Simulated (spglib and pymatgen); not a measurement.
Space group C2/m (No. 12); a = 9.936 Å, b = 7.141 Å, c = 6.110 Å, α = γ = 90.00°, β = 93.90°

```
atom  site  symmetry       x       y       z
----  ----  --------  ------  ------  ------
Mg      2a       2/m  0.0000  0.0000  0.0000
H       4i         m  0.2387  0.0000  0.2611
H       4i         m  0.2714  0.0000  0.0067
H       8j         1  0.0222  0.3014  0.2797
H       8j         1  0.1177  0.1982  0.6827
Cl      4i         m  0.3176  0.0000  0.6124
O       4i         m  0.1995  0.0000  0.1092
O       8j         1  0.4575  0.2935  0.2213
```

Question: List all atoms of the conventional cell.

Answer: 42 atoms, in fractional coordinates:

```tsv
atom	x	y	z
Mg	0.0000	0.0000	0.0000
Mg	0.5000	0.5000	0.0000
H	0.2387	0.0000	0.2611
H	0.2613	0.5000	0.7389
H	0.7387	0.5000	0.2611
H	0.7613	0.0000	0.7389
H	0.2286	0.5000	0.9933
H	0.2714	0.0000	0.0067
H	0.7286	0.0000	0.9933
H	0.7714	0.5000	0.0067
H	0.0222	0.3014	0.2797
H	0.0222	0.6986	0.2797
H	0.4778	0.1986	0.7203
H	0.4778	0.8014	0.7203
H	0.5222	0.1986	0.2797
H	0.5222	0.8014	0.2797
H	0.9778	0.3014	0.7203
H	0.9778	0.6986	0.7203
H	0.1177	0.1982	0.6827
H	0.1177	0.8018	0.6827
H	0.3823	0.3018	0.3173
H	0.3823	0.6982	0.3173
H	0.6177	0.3018	0.6827
H	0.6177	0.6982	0.6827
H	0.8823	0.1982	0.3173
H	0.8823	0.8018	0.3173
Cl	0.1824	0.5000	0.3876
Cl	0.3176	0.0000	0.6124
Cl	0.6824	0.0000	0.3876
Cl	0.8176	0.5000	0.6124
O	0.1995	0.0000	0.1092
O	0.3005	0.5000	0.8908
O	0.6995	0.5000	0.1092
O	0.8005	0.0000	0.8908
O	0.0425	0.2065	0.7787
O	0.0425	0.7935	0.7787
O	0.4575	0.2935	0.2213
O	0.4575	0.7065	0.2213
O	0.5425	0.2935	0.7787
O	0.5425	0.7065	0.7787
O	0.9575	0.2065	0.2213
O	0.9575	0.7935	0.2213
```

Coordinates from mp-696845 of the Materials Project (computed, not measured). Worked out with spglib and pymatgen to 0.01 Å.
